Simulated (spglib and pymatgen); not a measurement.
Cs₂RbYI₆: cubic, a = 13.0492 Å, b = 13.0492 Å, c = 13.0492 Å, α = 90.00°, β = 90.00°, γ = 90.00°.

**Question.** Compute d for (302) and (310) and their interplanar angle.

**Answer.** d(302) = 3.619 Å, d(310) = 4.127 Å, angle between normals 37.9°; both lie in the zone [-2 6 3].

**Question.** Give the spacings of the planes (1 -1 1) and (-1 -1 3) and the angle between them.

**Answer.** d(1 -1 1) = 7.534 Å, d(-1 -1 3) = 3.934 Å, angle between normals 58.5°; both lie in the zone [-1 -2 -1].

**Question.** Compute d for (3 2 -1) and (1 0 -1) and their interplanar angle.

**Answer.** d(3 2 -1) = 3.488 Å, d(1 0 -1) = 9.227 Å, angle between normals 40.9°; both lie in the zone [-1 1 -1].

The structure is the DFT-relaxed one (GGA, GGA+U or r2SCAN) of Materials Project entry mp-1112507. By spglib and pymatgen, symprec 0.01 Å.
